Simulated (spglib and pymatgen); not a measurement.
**BaCeO3 in R-3c**

```cif
data_Ba6Ce6O18
_chemical_formula_sum 'Ba6 Ce6 O18'
_space_group_name_H-M_alt 'R-3c :H'
_space_group_IT_number 167
_space_group_name_Hall '-R 3 2"c'
_cell_length_a 6.28686
_cell_length_b 6.28686
_cell_length_c 15.11378
_cell_angle_alpha 90.000
_cell_angle_beta 90.000
_cell_angle_gamma 120.000
loop_
_atom_site_label
_atom_site_type_symbol
_atom_site_symmetry_multiplicity
_atom_site_Wyckoff_symbol
_atom_site_fract_x
_atom_site_fract_y
_atom_site_fract_z
_atom_site_occupancy
Ba1 Ba 6 a 0.00000 0.00000 0.25000 1
Ce1 Ce 6 b 0.00000 0.00000 0.00000 1
O1 O 18 e 0.56744 0.56744 0.25000 1
```

Question: Decompose the zone-centre vibrations into irreducible representations and say which are IR or Raman active.

Answer: Point group -3m, 10 atoms in the primitive cell, 30 modes. Γ = A1g + 3A2g + 4Eg + 2A1u + 4A2u + 6Eu. Acoustic: A2u + Eu. IR active: 3A2u + 5Eu. Raman active: A1g + 4Eg. Silent: 3A2g + 2A1u. (Labels as in phonopy's character tables, standard setting.)

Question: State what symmetry allows for the dielectric, piezoelectric and elastic tensors.

Answer: 
| Property | Result |
|---|---|
| Point group | -3m |
| Centre of inversion | yes |
| Chiral (Sohncke) group | no |
| Spontaneous polarisation | forbidden |
| Dielectric tensor | 2 independent; non-zero ε11, ε22, ε33 |
| Piezoelectric tensor | all zero |
| Elastic tensor | 6 independent; non-zero C11, C12, C13, C14, C22, C23, C24, C33, C44, C55, C56, C66 |

(Cartesian frame: a along x, b in the xy plane; Voigt indices.)

Coordinates from mp-4900 of the Materials Project (computed, not measured). Worked out with spglib and pymatgen to 0.01 Å.
